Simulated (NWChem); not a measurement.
System: C₄H₅, doublet; SMILES C(=C)[C]=C

NWChem input:

```
start job
memory heap 200 mb stack 900 mb global 1100 mb
geometry units angstroms noautosym nocenter noautoz
  C     -0.181840    -1.889449     0.000000
  C      0.151391    -0.628281     0.000000
  C      0.499929     0.679432     0.000000
  C     -0.382210     1.760229     0.000000
  H     -0.330052    -2.448775    -0.934029
  H     -0.330052    -2.448775     0.934029
  H      1.577624     0.893367     0.000000
  H     -1.463268     1.606746     0.000000
  H     -0.003055     2.783343     0.000000
end
basis spherical
  * library 6-31g*
end
dft
  odft
  mult 2
  xc b3lyp
  iterations 150
end
cosmo
  dielec 46.7
end
task dft energy
```

In the optimisation the excess spin sits in a" (Cs, its own frame). Coordinates come from a PBE0/def2-SVP, spin-unrestricted optimisation. No stability test was run on the SCF state.

Level: B3LYP/6-31G* with COSMO at NWChem's default radii, gas-phase geometry; the question gives the dielectric constant. Reactions with the solvent are ignored.

**Question.** What results follow from this input? (B3LYP/6-31G* (spherical d), spin-unrestricted, COSMO on the gas-phase geometry.) Quantities: electrostatic solvation energy (kcal/mol); dipole in solution (D).

**Answer.** 
| Property | Value |
|---|---|
| electrostatic solvation energy (kcal/mol) | -1.9 |
| dipole in solution (D) | 0.15 |
